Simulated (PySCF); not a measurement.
Gas-phase reaction: 2 ZnCH3 + C4H6 (butadiene) = 2 Zn + 6 CH2

Method: PySCF energies (xtb for GFN2) plus ideal-gas RRHO corrections (1 bar). † marks an energy on the PBE0/def2-TZVP geometry and frequencies; other levels use their own. MP2 and CCSD(T) freeze the core. 6-31G* has spherical d functions here. Open shells (unrestricted): ZnCH3 (multiplicity 2), CH2 (multiplicity 3); the rest are closed-shell singlets. GFN2 has no spin-polarisation term. B3LYP is the form with VWN-RPA correlation. Zn: all electrons, no relativistic terms. ZnCH3: computed as isolated molecules; such fragments, hydroxides, amides, oligomers or adducts are transient or little studied in the gas. MP2 isn't extrapolated to the basis-set limit. CCSD(T) isn't extrapolated to the basis-set limit.

| level | ΔH°(298 K), kJ |
|---|---|
| B3LYP/6-31G* | 2160 |
| CCSD(T)/def2-TZVPP† | 2018 |
| GFN2-xTB | 2947 |
| M06-2X/def2-TZVP† | ___ |
| MP2/def2-TZVPP† | 2099 |
| PBE/def2-TZVP† | ___ |
| PBE0/def2-QZVP† | 2046 |
| PBE0/def2-TZVP | ___ |
| r2SCAN/def2-TZVP† | 1978 |
| ωB97M-V/def2-TZVP† | ___ |
| ωB97X-V/def2-TZVP† | 2128 |

**Question.** What belongs in the gaps?

**Answer.** 
- M06-2X/def2-TZVP†, ΔH°(298 K), kJ: 2033
- PBE/def2-TZVP†, ΔH°(298 K), kJ: 2104
- PBE0/def2-TZVP, ΔH°(298 K), kJ: 2040
- ωB97M-V/def2-TZVP†, ΔH°(298 K), kJ: 2086
